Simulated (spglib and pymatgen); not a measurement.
# KSrPO$_{4}$ structure problem

This cell was written in a non-standard basis with a shifted origin.

```
CELL_PARAMETERS angstrom
      0.00000     0.00000     9.62658
      7.34229     5.54559     0.00000
      0.00000     5.54559     0.00000
ATOMIC_POSITIONS crystal
  K  0.68667 0.29825 0.29394
  K  0.35547 0.79825 0.79394
  K  0.18667 0.48545 0.60674
  K  0.85547 0.98545 0.10674
  O  0.83726 0.94814 0.64405
  O  0.69421 0.66062 0.93157
  O  0.61073 0.93473 0.42937
  O  0.70488 0.33556 0.75663
  O  0.33726 0.83556 0.25663
  O  0.34793 0.16062 0.43157
  O  0.11073 0.84897 0.01513
  O  0.61073 0.93473 0.88555
  O  0.43141 0.43473 0.92937
  O  0.20488 0.44814 0.14405
  O  0.93141 0.34897 0.97131
  O  0.19421 0.12308 0.96911
  O  0.84793 0.62308 0.46911
  O  0.43141 0.43473 0.38555
  O  0.11073 0.84897 0.47131
  O  0.93141 0.34897 0.51513
  P  0.85428 0.41381 0.67838
  P  0.18786 0.91381 0.17838
  P  0.68786 0.86989 0.72230
  P  0.35428 0.36989 0.22230
  Sr 0.46737 0.14531 0.94688
  Sr 0.96737 0.63839 0.95380
  Sr 0.57477 0.64531 0.44688
  Sr 0.07477 0.13839 0.45380
```

Find the space group, the conventional cell and the occupied Wyckoff positions.

Orthorhombic, point group mmm, Pearson symbol oP28; the primitive cell holds 28 atoms. Sites, in one of the equivalent choices of origin:

Space group Pnma (No. 62); a = 7.3423 Å, b = 5.5456 Å, c = 9.6266 Å, α = β = γ = 90.00°

```
atom  site  symmetry       x       y       z
----  ----  --------  ------  ------  ------
K       4c       .m.  0.1564  0.2500  0.5844
Sr      4c       .m.  0.4965  0.2500  0.3037
P       4c       .m.  0.2280  0.2500  0.9168
O       4c       .m.  0.0188  0.2500  0.9231
O       8d         1  0.2071  0.5219  0.3397
O       4c       .m.  0.3063  0.2500  0.0662
```

The structure is the DFT-relaxed one (GGA, GGA+U or r2SCAN) of Materials Project entry mp-17975. By spglib and pymatgen, symprec 0.01 Å.
